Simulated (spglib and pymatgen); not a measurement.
## TaGa3: one structure

```
CELL_PARAMETERS angstrom
     -1.89517     1.89517     4.33188
      1.89517    -1.89517     4.33188
      1.89517     1.89517    -4.33188
ATOMIC_POSITIONS crystal
  Ta 0.00000 0.00000 0.00000
  Ga 0.50000 0.50000 0.00000
  Ga 0.75000 0.25000 0.50000
  Ga 0.25000 0.75000 0.50000
```

Compute the reciprocal basis b1, b2, b3 (a_i·b_j = 2π δ_ij).

rows in 1/Å:
```
0.0000  1.6577  0.7252
1.6577  0.0000  0.7252
1.6577  1.6577  0.0000
```

Zone volume 3.986 Å⁻³.

Reduce the Γ-centred 16×16×16 Monkhorst–Pack mesh by symmetry and time reversal: how many points are left?

349 of 4096.

Structure: Materials Project mp-11416, relaxed with DFT. Worked out with spglib and pymatgen to 0.01 Å.
